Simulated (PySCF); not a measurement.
Gas-phase reaction: Br2 + 4 GaCl → 2 GaBr + 2 GaCl2

Computed with PySCF (xtb for GFN2) and rigid-rotor harmonic-oscillator thermochemistry at 1 bar. † marks an energy on the PBE0/def2-TZVP geometry and frequencies; other levels use their own. Open shells (unrestricted): GaCl2 (multiplicity 2); the rest are closed-shell singlets. GFN2 has no spin-polarisation term. Br, Ga: all electrons, no relativistic terms. GaCl2: computed as isolated molecules; such fragments, hydroxides, amides, oligomers or adducts are transient or little studied in the gas.

M06-2X/def2-TZVP† gives ΔH°(298 K) = -159 kJ.

What do PBE0/def2-TZVP, PBE/def2-TZVP†, GFN2-xTB give?

PBE0/def2-TZVP: -134 kJ; PBE/def2-TZVP†: -106 kJ; GFN2-xTB: -77 kJ. For scale, ΔH°(298 K) is -159 kJ at this level, -108 kJ at ωB97M-V/def2-TZVP†, and runs from -198 to -64 kJ over the 20 levels computed.
